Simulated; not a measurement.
A thermal frame of MgO (rock salt), cell Mg32O32, with the crystal as the starting point [in the run: it stayed crystalline]. Calculation: r2SCAN (plane waves, PAW).

```json
{
 "plane_wave_cutoff": "500 eV",
 "k-points": "Γ only",
 "spin": "not polarised; no spin-orbit coupling"
}
```

A check of the k-sampling: on the last frame of the same run a denser mesh moved the r2SCAN forces by 0.008 eV/Å rms, the static pressure by 0.02 GPa and the free energy by -7 meV/atom.

```xyz
64
Lattice="8.7627 0.0000 0.0000 0.0000 8.7627 0.0000 0.0000 0.0000 8.7627" Properties=species:S:1:pos:R:3:forces:R:3 pbc="T T T"
O     1.9903   -0.0598    0.2240   1.584   0.512  -0.096
O     1.9345    2.1985    2.3155  -0.427   1.072   0.375
O    -0.1281    0.0094    2.2557   1.655  -0.681  -0.100
O    -0.2068    1.7692   -0.1143   1.927   2.762   1.888
Mg   -0.0026   -0.1579   -0.1581   0.542  -0.360  -0.006
Mg   -0.0901    1.9186    2.2921  -0.186   1.188   0.960
Mg    2.0511    0.2656    2.4917   0.820  -0.842  -1.456
Mg    2.1191    2.0019    0.0406  -1.596  -0.430  -0.375
O     2.2939   -0.1951    4.4818  -1.712   0.206  -1.558
O     2.0010    2.0576    6.6643   1.141   1.347   0.187
O    -0.1599   -0.0861    6.5215  -0.394  -0.460   2.644
O    -0.1058    1.9508    4.8092   0.545   0.974  -3.799
Mg    0.2338   -0.3436    4.7547  -0.565   2.454  -1.956
Mg   -0.1582    1.9887    6.6378   1.021  -1.258   0.992
Mg    2.2982   -0.3563    6.6278  -2.826   1.726   0.526
Mg    2.2311    2.4809    4.5323  -0.869  -2.429   1.068
O     1.8852    4.1279   -0.1731   2.229  -1.164   1.556
O     2.1486    6.0097    2.2562  -0.357   1.984  -1.160
O    -0.1403    4.5555    2.2650   0.131  -1.694  -1.132
O     0.0010    6.6447   -0.1114  -0.350  -0.490   2.304
Mg   -0.0473    3.9240   -0.0154  -1.082   1.321   0.264
Mg    0.1529    6.5602    2.0093  -1.591   0.191  -0.592
Mg    1.7494    4.1725    2.5825  -0.044   0.371  -0.070
Mg    2.1621    5.9740    0.0861  -0.884   3.021  -1.135
O     1.8150    4.3705    4.6505   1.382  -0.457  -1.194
O     2.2468    6.5831    6.7508   1.550  -3.198   0.410
O    -0.0206    4.5710    6.9149  -1.453  -1.838  -1.079
O     0.0819    6.6169    4.9732  -0.528  -2.361  -3.171
Mg   -0.0710    4.4502    4.9614   0.355   1.127  -1.133
Mg   -0.3736    6.5446    6.8080   0.747   0.350  -0.516
Mg    2.0332    4.2301    6.5978  -0.569   0.743   0.516
Mg    2.3300    6.5880    4.1792  -0.196  -1.213   1.722
O     6.3468    0.0108   -0.0285  -0.595  -0.617   0.904
O     6.4058    2.3078    2.3059   2.777  -1.047  -0.386
O     4.2859    0.1811    2.1449  -0.496  -0.533   0.956
O     4.0392    2.1894    0.2928   0.867  -0.297  -1.467
Mg    4.2951    0.1907    0.2680  -0.886  -1.042  -1.016
Mg    4.5207    2.2164    2.2577  -1.332  -0.547   1.012
Mg    6.6768    0.1648    1.9269  -1.301  -2.541   2.844
Mg    6.7229    1.9041    0.1205  -1.979   2.149  -1.845
O     6.4874   -0.2528    3.9441  -0.662   3.929   3.312
O     6.6379    1.8923    6.7073  -2.511   0.719  -1.256
O     3.9995    0.1039    6.4289   5.157   1.012   1.073
O     4.1477    2.1368    4.2807   1.435   1.449   0.108
Mg    4.2806    0.1920    4.4297  -0.324  -1.576  -1.497
Mg    4.3469    2.1270    6.9559   0.059  -0.195  -1.842
Mg    6.3499   -0.0701    6.1241   0.805  -0.722   1.933
Mg    6.6962    2.2500    4.5724   0.597  -0.906  -0.573
O     6.2951    3.9410    0.0026   1.200   0.751   0.283
O     6.7382    6.6838    2.0005  -0.342  -1.357  -0.077
O     4.5981    4.6201    2.5672   0.196  -3.550  -2.975
O     4.3466    6.0051    0.1806  -1.084   1.007  -2.141
Mg    4.1484    4.0882    0.2925   1.734   0.907  -0.049
Mg    4.1286    6.3307    1.9515   0.488   1.684   3.718
Mg    6.6635    4.4562    2.1386  -0.369  -0.306  -0.392
Mg    6.3311    6.5604    0.0625   0.333   0.309  -0.540
O     6.8868    4.2489    4.6035  -2.594   0.150  -0.794
O     6.1213    6.5984    6.7141   2.557   0.227   0.191
O     4.7716    4.2324    6.2819  -8.634  -1.176  -0.101
O     4.3187    6.5604    4.1038   0.631   0.218   1.556
Mg    4.8492    4.2076    4.3252  -1.193   0.554   1.437
Mg    4.2827    6.2745    6.5255  -0.989   0.436  -0.244
Mg    6.3652    4.3959    6.6104   6.889   0.483   2.507
Mg    6.4315    6.7333    3.9408  -0.432  -2.046   0.475
```

Task: At which temperature was this frame sampled?
(A) 5100 K
(B) 1040 K
(C) 3000 K
(D) 1760 K

Result: C, 3000 K. The rms force component is 1.66 eV/Å.
